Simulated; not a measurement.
Gas-phase reaction in SMILES: OB(F)F [difluoroborinic acid] → O[B]F + F atom (the B-F bond at the site shown breaks; other sites are not compared here)
Geometries: B3LYP-D3(BJ)/def2-TZVP minima from the program, one conformer each, not searched for the lowest. Frequencies are from the program.
Geometry of the first species:
```xyz
5

B     -0.0138    -0.0173    -0.0022
F     -0.3836     1.2557     0.1315
F     -0.9587    -0.9338    -0.1214
O      1.2809    -0.3932    -0.0192
H      1.9030     0.3355     0.0731
```

Wanted: bond dissociation energy (0 K, with B3LYP-D3(BJ) harmonic zero-point energies), in eV. Cores are frozen in the correlated levels unless marked. Open shells are spin-unrestricted. No spin-orbit coupling. Non-relativistic. CBS(X,Y): correlation extrapolated as X^-3; Hartree-Fock from the larger set.

CCSD(T)/CBS(cc-pVTZ,cc-pVQZ) gives 7.42 eV.

Question: Another calculation gave 7.24 eV. Which level was it?
(A) B2PLYP/def2-TZVPD
(B) wB97M-V/def2-TZVPD
(C) HSE06/def2-TZVPD
(D) BHLYP/def2-TZVPD

Answer: A, B2PLYP/def2-TZVPD. The others give 7.13 (HSE06), 6.96 (BHLYP), 7.37 (wB97M-V) eV.
